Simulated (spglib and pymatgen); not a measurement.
```
Na5Br4Cl
1.0
   -2.07585     2.07585    14.67723
    2.07585    -2.07585    14.67723
    2.07585     2.07585   -14.67723
Na Br Cl
5 4 1
Direct
  0.80010   0.80010   0.00000
  0.19990   0.19990   0.00000
  0.59684   0.59684   0.00000
  0.40316   0.40316   0.00000
  0.00000   0.00000   0.00000
  0.90125   0.90125   0.00000
  0.09875   0.09875   0.00000
  0.30090   0.30090   0.00000
  0.69910   0.69910   0.00000
  0.50000   0.50000   0.00000
```

Question: Compute the reciprocal basis b1, b2, b3 (a_i·b_j = 2π δ_ij).

Answer: rows in 1/Å:
```
0.0000  1.5134  0.2140
1.5134  0.0000  0.2140
1.5134  1.5134  0.0000
```

Zone volume 0.9805 Å⁻³.

Question: Reduce the Γ-centred 12×12×12 Monkhorst–Pack mesh by symmetry and time reversal: how many points are left?

Answer: 163 of 1728.

Structure: Materials Project mp-1221141, relaxed with DFT. Analysis: spglib and pymatgen, 0.01 Å.
